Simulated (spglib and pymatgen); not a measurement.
Total pair distribution g(r) of the ideal crystal, all pairs weighted alike, broadened by a Gaussian of σ = 0.08 Å:

| r (Å) | g(r) |
|---|---|
| 1.5 | 0.00 |
| 1.6 | 0.05 |
| 1.7 | 0.51 |
| 1.8 | 1.14 |
| 1.9 | 0.54 |
| 2.0 | 0.10 |
| 2.1 | 0.88 |
| 2.2 | 3.56 |
| 2.3 | 3.78 |
| 2.4 | 1.42 |
| 2.5 | 0.38 |
| 2.6 | 0.29 |
| 2.7 | 1.10 |
| 2.8 | 1.27 |
| 2.9 | 0.87 |
| 3.0 | 1.49 |
| 3.1 | 1.04 |
| 3.2 | 0.18 |
| 3.3 | 0.01 |
| 3.4 | 0.11 |
| 3.5 | 0.54 |
| 3.6 | 0.99 |
| 3.7 | 1.92 |
| 3.8 | 2.35 |
| 3.9 | 1.22 |
| 4.0 | 0.38 |
| 4.1 | 0.46 |
| 4.2 | 0.94 |
| 4.3 | 1.46 |
| 4.4 | 0.96 |
| 4.5 | 0.25 |
| 4.6 | 0.25 |
| 4.7 | 0.78 |
| 4.8 | 2.11 |
| 4.9 | 2.34 |
| 5.0 | 1.34 |
| 5.1 | 0.93 |
| 5.2 | 0.86 |
| 5.3 | 1.09 |
| 5.4 | 0.56 |
| 5.5 | 0.60 |
| 5.6 | 0.91 |
| 5.7 | 1.23 |
| 5.8 | 1.01 |
| 5.9 | 0.79 |
| 6.0 | 0.74 |

To which candidate does the pair distribution belong?
A. MnCrB2, Amm2 (No. 38), a = 2.9312 Å, b = 2.9686 Å, c = 7.7483 Å, α = β = γ = 90.00°
B. TaB4W3, Pmm2 (No. 25), a = 3.0993 Å, b = 3.1974 Å, c = 8.5385 Å, α = β = γ = 90.00°
C. CrB2W, Amm2 (No. 38), a = 3.0015 Å, b = 3.0578 Å, c = 8.1664 Å, α = β = γ = 90.00°
D. Cr2(NiB2)3, Amm2 (No. 38), a = 2.9421 Å, b = 2.9586 Å, c = 20.1290 Å, α = β = γ = 90.00°

C, CrB2W, Amm2 (No. 38), a = 3.0015 Å, b = 3.0578 Å, c = 8.1664 Å, α = β = γ = 90.00°

Other candidates: Cr2(NiB2)3, DFT-relaxed, Materials Project mp-1226092; MnCrB2, DFT-relaxed, Materials Project mp-1221636; TaB4W3, DFT-relaxed, Materials Project mp-1217974.

Coordinates from mp-1226242 of the Materials Project (computed, not measured). By spglib and pymatgen, symprec 0.01 Å.
